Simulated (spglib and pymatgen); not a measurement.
The cell below is in an arbitrary setting: basis, origin, orientation and order of atoms are not standard.

```yaml
crystal:
  lattice:
    - [-8.28519, 4.83390, 5.58454]
    - [-8.28519, 0.00000, 5.58454]
    - [7.51398, 0.00000, 0.00000]
  atoms:
    - { symbol: O, position: [0.50492, 0.33154, 0.59053] }
    - { symbol: O, position: [0.52037, 0.57951, 0.17114] }
    - { symbol: O, position: [0.45349, 0.14639, 0.67114] }
    - { symbol: O, position: [0.41248, 0.59134, 0.44567] }
    - { symbol: O, position: [0.95349, 0.30245, 0.83328] }
    - { symbol: O, position: [0.06138, 0.29062, 0.55875] }
    - { symbol: O, position: [0.56138, 0.94244, 0.94567] }
    - { symbol: O, position: [0.00492, 0.01444, 0.91389] }
    - { symbol: O, position: [0.91248, 0.93952, 0.05875] }
    - { symbol: O, position: [0.02037, 0.73557, 0.33328] }
    - { symbol: O, position: [0.46894, 0.86752, 0.09053] }
    - { symbol: O, position: [0.96894, 0.55042, 0.41389] }
    - { symbol: Re, position: [0.74603, 0.80370, 0.22437] }
    - { symbol: Re, position: [0.72783, 0.07826, 0.78005] }
    - { symbol: Re, position: [0.24603, 0.06006, 0.28005] }
    - { symbol: Re, position: [0.22783, 0.82190, 0.72437] }
    - { symbol: Sc, position: [0.73693, 0.44098, 0.50221] }
    - { symbol: Sc, position: [0.23693, 0.44098, 0.00221] }
```

Problem. Determine the space group and list the independent atoms.

Solution. Monoclinic, point group 2/m, Pearson symbol mP18; the primitive cell holds 18 atoms. Sites, in one of the equivalent choices of origin:

Space group P2₁/c (No. 14); a = 7.514 Å, b = 4.834 Å, c = 5.638 Å, α = γ = 90.00°, β = 97.86°

| atom | site | symmetry | x | y | z |
|---|---|---|---|---|---|
| Sc | 2d | -1 | 0.5000 | 0.0000 | 0.5000 |
| Re | 4e | 1 | 0.1497 | 0.0091 | 0.1282 |
| O | 4e | 1 | 0.6175 | 0.3245 | 0.3259 |
| O | 4e | 1 | 0.0702 | 0.7320 | 0.3415 |
| O | 4e | 1 | 0.2470 | 0.2166 | 0.4220 |

Structure: Materials Project mp-558610, relaxed with DFT. Analysis: spglib and pymatgen, 0.01 Å.
